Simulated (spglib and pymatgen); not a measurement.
```cif
data_Er8Pr8S24
_chemical_formula_sum 'Pr8 Er8 S24'
_space_group_name_H-M_alt 'P21/m'
_space_group_IT_number 11
_space_group_name_Hall '-P 2yb'
_cell_length_a 11.04331
_cell_length_b 3.96697
_cell_length_c 21.53708
_cell_angle_alpha 90.000
_cell_angle_beta 101.419
_cell_angle_gamma 90.000
loop_
_atom_site_label
_atom_site_type_symbol
_atom_site_symmetry_multiplicity
_atom_site_Wyckoff_symbol
_atom_site_fract_x
_atom_site_fract_y
_atom_site_fract_z
_atom_site_occupancy
Pr1 Pr 2 e 0.30330 0.25000 0.23410 1
Pr2 Pr 2 e 0.90930 0.25000 0.13630 1
Pr3 Pr 2 e 0.69160 0.25000 0.26680 1
Pr4 Pr 2 e 0.20140 0.75000 0.53680 1
Er1 Er 2 e 0.55340 0.25000 0.58360 1
Er2 Er 2 e 0.02970 0.75000 0.35100 1
Er3 Er 2 e 0.17990 0.75000 0.04620 1
Er4 Er 2 e 0.52230 0.75000 0.08740 1
S1 S 2 e 0.08560 0.25000 0.96360 1
S2 S 2 e 0.20460 0.25000 0.63490 1
S3 S 2 e 0.25390 0.75000 0.32400 1
S4 S 2 e 0.63560 0.25000 0.03580 1
S5 S 2 e 0.49420 0.75000 0.21980 1
S6 S 2 e 0.25260 0.25000 0.82690 1
S7 S 2 e 0.12530 0.75000 0.16300 1
S8 S 2 e 0.35680 0.25000 0.48620 1
S9 S 2 e 0.05790 0.25000 0.44430 1
S10 S 2 e 0.96280 0.25000 0.27100 1
S11 S 2 e 0.54540 0.25000 0.36550 1
S12 S 2 e 0.34180 0.25000 0.09860 1
```

Question: List the strongest reflections for Cu Kα radiation (λ = 1.54184 Å).

Answer: Simulated powder pattern, Cu Kα, λ = 1.54184 Å (kinematic, ideal powder, no thermal factors, no anomalous dispersion; the 30 strongest lines at most, above 1 %, up to 2θ = 90°):

| 2θ (°) | d (Å) | I/Imax (%) | hkl |
|---|---|---|---|
| 23.89 | 3.725 | 31 | (110) |
| 24.44 | 3.642 | 100 | (-3 0 2) |
| 24.80 | 3.590 | 30 | (-1 1 2) |
| 25.01 | 3.560 | 89 | (-1 0 6) |
| 25.78 | 3.456 | 54 | (013) |
| 25.81 | 3.452 | 84 | (204) |
| 26.30 | 3.389 | 28 | (-1 1 3) |
| 27.88 | 3.200 | 16 | (210) |
| 28.14 | 3.171 | 18 | (014) |
| 28.70 | 3.110 | 47 | (211) |
| 30.30 | 2.950 | 15 | (114) |
| 33.09 | 2.707 | 26 | (-2 1 5) |
| 34.06 | 2.632 | 36 | (016) |
| 34.48 | 2.601 | 16 | (311) |
| 35.89 | 2.502 | 27 | (312) |
| 36.30 | 2.475 | 17 | (116) |
| 37.12 | 2.422 | 60 | (-3 1 5) |
| 39.72 | 2.269 | 18 | (117) |
| 39.83 | 2.263 | 16 | (-4 1 2) |
| 40.02 | 2.253 | 18 | (314) |
| 42.87 | 2.110 | 26 | (-4 0 8) |
| 44.21 | 2.049 | 23 | (-1 1 9) |
| 44.35 | 2.043 | 22 | (502) |
| 45.37 | 1.999 | 20 | (1 0 10) |
| 45.74 | 1.983 | 52 | (020) |
| 47.27 | 1.923 | 25 | (-5 1 1) |
| 52.54 | 1.742 | 26 | (-3 2 2) |
| 52.84 | 1.733 | 25 | (-1 2 6) |
| 53.26 | 1.720 | 24 | (224) |
| 64.48 | 1.445 | 17 | (-4 2 8)+(615) |

Coordinates from mp-1199144 of the Materials Project (computed, not measured). Worked out with spglib and pymatgen to 0.01 Å.
